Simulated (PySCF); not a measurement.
Si(Br)(OH)3 (BrH₃O₃Si), SMILES O[Si](O)(O)Br. Atoms are numbered in the order given.

```xyz
8

O      0.1922    -2.0155    -0.5683
Si    -0.5260    -0.6723     0.0790
O     -0.8466    -0.9364     1.6811
O     -1.9411    -0.3651    -0.7226
Br     0.8588     1.0972    -0.1292
H      0.5158    -1.9145    -1.4805
H     -0.0640    -1.0089     2.2549
H     -2.3815     0.4689    -0.4828
```

Geometry: PBE-D3(BJ)/def2-SVP. One conformer was computed; it need not be the lowest.

Two levels are set side by side: PBE/pcSseg-1 (PySCF) and PBE0/pcSseg-1 (PySCF). GIAO shifts against H2O (¹⁷O), TMS (²⁹Si), TMS (¹H) at the same level; non-relativistic, no solvent, atoms listed together averaged. Without spin–orbit terms, shifts of atoms bonded to Cl or Br come out too high at both levels. Differences are taken from unrounded values.

```
quantity                      PBE
--------------------------  -----
δ(¹⁷O) of O1, O3, O4 (ppm)   93.0
δ(²⁹Si) of Si2 (ppm)        -38.0
δ(¹H) of H6, H7, H8 (ppm)    2.74
```

Question: These are the PBE values. What does PBE0 give? (An estimate is asked for; the answer gives what the named calculation found.)

Answer: 
```json
[
 {"quantity": "δ(¹⁷O) of O1, O3, O4 (ppm)", "PBE0": "82.9", "PBE minus PBE0": "10.1"},
 {"quantity": "δ(²⁹Si) of Si2 (ppm)", "PBE0": "-37.9", "PBE minus PBE0": "-0.1"},
 {"quantity": "δ(¹H) of H6, H7, H8 (ppm)", "PBE0": "2.85", "PBE minus PBE0": "-0.11"}
]
```

Rough cost on one machine, each run with all the roots and properties that it gave: PBE0 against PBE within a factor of 2.
